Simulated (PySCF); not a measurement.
PySCF job for NaH, SMILES [NaH], PBE0/pcJ-2. The structure is a stationary point at B3LYP-D3(BJ)/def2-TZVPD.

```python
import numpy as np
from pyscf import gto, scf, dft
from pyscf.prop.ssc import rks as ssc

mol = gto.M(
    atom='''
    Na    0.00000000    0.00000000   -0.15608102
    H     0.00000000    0.00000000    1.71689118
    ''',
    basis='pcJ-2',
    charge=0,
    spin=0,
    max_memory=1600,
    verbose=3,
)
mf = dft.RKS(mol, xc='pbe0')
mf.grids.level = 3
mf.conv_tol = 1e-10
mf.max_cycle = 100
mf.kernel()
j = ssc.SSC(mf)
j.with_fcsd = True
j.max_cycle_cphf = 80
j.conv_tol = 1e-7
e11 = j.kernel()
```

Output:

```
converged SCF energy = -162.699054661478
Reduced spin-spin coupling constant K (Hz)
               #0        #1
        0 Na   0.00000
        1 H   92.78691   0.00000
Spin-spin coupling constant J (Hz)
               #0        #1
        0 Na   0.00000
        1 H  766.19727   0.00000
```

Self-consistency was reached.
